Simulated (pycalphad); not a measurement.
**Phase fractions of Ti-5.2Nb (at.%)**

Computed with pycalphad from the COST 507 light-alloy database (1999), at 1 atm. The database dates from 1999; later assessments differ in places, in temperatures and in the compounds included. Phase fractions are per mole of atoms. Diffusion is slow at the low end, where real alloys seldom reach equilibrium.

```json
[
 {"T (K)": "1090", "liquid": "-", "bcc": "1.000", "hcp": "-"},
 {"T (K)": "1010", "liquid": "-", "bcc": "0.390", "hcp": "0.610"},
 {"T (K)": "930", "liquid": "-", "bcc": "0.146", "hcp": "0.854"},
 {"T (K)": "850", "liquid": "-", "bcc": "0.071", "hcp": "0.929"},
 {"T (K)": "770", "liquid": "-", "bcc": "0.047", "hcp": "0.953"},
 {"T (K)": "690", "liquid": "-", "bcc": "0.047", "hcp": "0.953"},
 {"T (K)": "610", "liquid": "-", "bcc": "0.049", "hcp": "0.951"},
 {"T (K)": "530", "liquid": "-", "bcc": "0.051", "hcp": "0.949"}
]
```
